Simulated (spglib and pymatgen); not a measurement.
Space group P-4m2 (No. 115); a = 4.244 Å, b = 4.244 Å, c = 10.978 Å, α = 90.00°, β = 90.00°, γ = 90.00°

```tsv
atom	site	symmetry	x	y	z
Ca	2g	2mm.	0.0000	0.5000	0.2499
Ga	2g	2mm.	0.5000	0.0000	0.1384
Ga	2g	2mm.	0.5000	0.0000	0.3631
Ga	1d	-4m2	0.0000	0.0000	0.5000
Ga	1a	-4m2	0.0000	0.0000	0.0000
Ga	1c	-4m2	0.5000	0.5000	0.5000
Ag	1b	-4m2	0.5000	0.5000	0.0000
```

The cell is strained by +2 % along [001]; perpendicular directions and fractional coordinates are kept.

### Question
Which space group has the crystal after this change?

### Answer
Tetragonal, point group -42m (order 8, from 8), Pearson symbol tP10. Sites in one of the equivalent settings:

Space group P-4m2 (No. 115); a = 4.2443 Å, b = 4.2443 Å, c = 11.1977 Å, α = 90.00°, β = 90.00°, γ = 90.00°

```tsv
atom	site	symmetry	x	y	z
Ca	2g	2mm.	0.0000	0.5000	0.2499
Ga	2g	2mm.	0.5000	0.0000	0.1384
Ga	2g	2mm.	0.5000	0.0000	0.3631
Ga	1d	-4m2	0.0000	0.0000	0.5000
Ga	1a	-4m2	0.0000	0.0000	0.0000
Ga	1c	-4m2	0.5000	0.5000	0.5000
Ag	1b	-4m2	0.5000	0.5000	0.0000
```

Coordinates from mp-1227351 of the Materials Project (computed, not measured). By spglib and pymatgen, symprec 0.01 Å.
